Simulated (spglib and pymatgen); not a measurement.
An unreduced description of a crystal follows.

```cif
data_Cl4Fe
_chemical_formula_sum 'Cl4 Fe1'
_space_group_name_H-M_alt 'P 1'
_space_group_IT_number 1
_cell_length_a 3.49635
_cell_length_b 8.43286
_cell_length_c 5.99127
_cell_angle_alpha 125.647
_cell_angle_beta 90.000
_cell_angle_gamma 114.495
loop_
_space_group_symop_operation_xyz
  'x, y, z'
loop_
_atom_site_label
_atom_site_type_symbol
_atom_site_fract_x
_atom_site_fract_y
_atom_site_fract_z
_atom_site_occupancy
Cl1 Cl 0.55622 0.05643 0.22497 1
Cl2 Cl 0.07252 0.07273 0.69045 1
Cl3 Cl 0.12334 0.62355 0.22497 1
Cl4 Cl 0.60704 0.60725 0.75949 1
Fe1 Fe 0.83978 0.83999 0.22497 1
```

Q: Determine the space group and list the independent atoms.

A: Orthorhombic, point group mmm, Pearson symbol oS10; the primitive cell holds 5 atoms. Sites, in one of the equivalent choices of origin:

Space group Cmmm (No. 65); a = 7.6739 Å, b = 9.2029 Å, c = 3.4964 Å, α = 90.00°, β = 90.00°, γ = 90.00°

```
atom  site  symmetry       x       y       z
----  ----  --------  ------  ------  ------
Fe      2c       mmm  0.0000  0.5000  0.5000
Cl      4j       m2m  0.5000  0.2327  0.5000
Cl      4g       2mm  0.2836  0.0000  0.0000
```

The structure is the DFT-relaxed one (GGA, GGA+U or r2SCAN) of Materials Project entry mp-1225059. Worked out with spglib and pymatgen to 0.01 Å.
